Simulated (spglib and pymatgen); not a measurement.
Ca3AsBr3 structure problem

Ca3AsBr3: cubic, a = 5.9325 Å, b = 5.9325 Å, c = 5.9325 Å, α = 90.00°, β = 90.00°, γ = 90.00°.

**Question.** Give the spacings of the planes (3 -2 3) and (110) and the angle between them.

**Answer.** d(3 -2 3) = 1.265 Å, d(110) = 4.195 Å, angle between normals 81.3°; both lie in the zone [-3 3 5].

**Question.** Give the spacings of the planes (-2 3 -1) and (0 3 -2) and the angle between them.

**Answer.** d(-2 3 -1) = 1.586 Å, d(0 3 -2) = 1.645 Å, angle between normals 35.4°; both lie in the zone [-3 -4 -6].

**Question.** Compute d for (2 3 -1) and (113) and their interplanar angle.

**Answer.** d(2 3 -1) = 1.586 Å, d(113) = 1.789 Å, angle between normals 80.7°; both lie in the zone [10 -7 -1].

Structure: Materials Project mp-27294, relaxed with DFT. By spglib and pymatgen, symprec 0.01 Å.
